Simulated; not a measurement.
Checking a run of the unnamed code on SbPd (P1, 8 atoms in the cell). The aim is a self-consistent single point with DFT, LDA (PW92), plane waves, default PAW files made with PBE.

Cell that was meant: a = 5.2424 Å, b = 5.2424 Å, c = 5.2424 Å, α = 90.00°, β = 90.00°, γ = 90.00°.

Part of the input:

Input for the unnamed code:
```yaml
  pseudopotentials: { kind: paw }
scf:
  occupations: { method: methfessel_paxton, width: 0.272 }
  convergence: { dr2_threshold: 1.0e+00 eV }
output:
  forces: true
  eigenvalues: true
```

The program printed (abridged):

```
WARN basis.ecutwfc = 420 eV, the default
   [... lines left out ...]
PAW frozen core: Sb, regenerated for the run's functional, and the local potential with it
Initial density: superposition of atomic densities (neutral atoms: chi_scale 0, normalization atom), corrected by the library's trained network
Initial wavefunctions: pseudopotential atomic-orbital guess
Eigensolver: davidson
Functional: x = slater, c = lda
SCF iter   1: F=—  HF=-52722.756231 eV  |F-HF|=—  |Δ(HF+E_count)|=         —  Δρ=1.15e-2  dr2=1.52e-1  ethr=3.10e-3  ⟨swp⟩=7.1  Hψ=9797  notcnv=0
all-band conjugate gradients solve this SCF's bands
preconditioner: auto → Kerker (q_TF=auto, 2.689 Å⁻¹)
SCF iter   2: F=-52722.703642 eV  HF=-52722.730397 eV  |F-HF|=2.68e-2  |Δ(HF+E_count)|=   2.58e-2  S|Δr|=    0.00e0  Δρ=5.44e-3  dr2=3.47e-2  ethr=1.15e-4  ⟨swp⟩=8.1  Hψ=15712  notcnv=0
WARN: F and its Harris–Foulkes estimate disagree by 2.68e-2 eV at the final density (on a DFT+U run the figure also counts the on-site term, by absolute value) …
solved again in the potential of the output density, not every published eigenvalue holds within its bar: 2444 eigenvalues moved, the lowest at band 0 …
SCF 1 converged in 2 iterations: F = -52722.703642 eV  dr2 = 3.47e-2
Stability not checked (fill_not_monotonic)
Free energy (F): -52722.703642 eV
Internal energy: -52722.715094 eV  (E = F + TS)
E sigma→0 (E₀):  -52722.706505 eV
Entropy (-TS):   0.011452 eV (1.431 meV/atom)
Fermi energy:    17.840334 eV
--- Forces (eV/Å), atoms counted from 1 ---
  atom   1  Pd     1.15653453     0.70808253     1.30768769
  atom   2  Pd     0.06363818    -0.21805223    -0.35854029
  atom   3  Pd    -0.70473271     0.37771648    -0.71413447
   [... lines left out ...]
  atom   8  Sb    -0.41435448     0.78200439     0.17599951
--- Stress (GPa, compression-positive) ---
        9.086859       1.309321      -0.890907
        1.309271       7.865278       0.275535
       -0.890800       0.275493       9.898083
  P = ⅓ Tr σ = 8.9501 GPa (89.501 kbar)
  The stress holds the Pulay correction. Without it, at fixed plane waves, as pw.x and ABINIT print it: P = 8.8929 GPa
```

Problem. Can these results be used? Check the input.

Solution. The results are close to the sound ones and would serve for rough work. The doubtful point is a convergence threshold that is too loose. A loop that stops early leaves an energy error of second order in the density error, but errors of first order in forces and stress. The run converged in 2 iterations without an error; against the sound input the free energy goes up by 2.2 meV/atom, the pressure moves little (8.98 to 8.95 GPa) and the largest force goes from 1.908 to 1.884 eV/Å.

An input that runs soundly differs in these lines (not the only fix; some lines may just follow from the change or write a value another way):
```diff
-  convergence: { dr2_threshold: 1.0e+00 eV }
```

With that input, the run converged in 7 iterations: free energy E − TS (on the zero of these files) -52722.7215 eV; Fermi level (on the code's own zero) 17.83 eV; pressure 8.98 GPa; largest force (vector length) 1.908 eV/Å (DFT, LDA (PW92), plane waves, default PAW files made with PBE).

On the sound input: the starting cell was generated: these elements placed on a structure prototype, without a prior relaxation; it need not be a known phase or ordering of this composition. Its atoms were displaced at random from the sites of space group no. 198. Spin polarisation is off. With a pressure of about 9 GPa the cell is away from its equilibrium volume at this level. Forces in this geometry exceed 1 eV/Å. The unnamed code's pressure includes its estimate of the finite-basis (Pulay) stress.
